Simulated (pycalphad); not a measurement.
Computed with pycalphad from the COST 507 light-alloy database (1999), at 1 atm. These are 1990s assessments: newer ones move some temperatures and phases. Phase fractions are per mole of atoms.

Task: Give the equilibrium state of Fe-1.2Mn (at.%) at 1130 K.

Result: fcc, fraction 0.822, with 1.3 Mn at.%; bcc, fraction 0.178, with 0.71 Mn at.%.
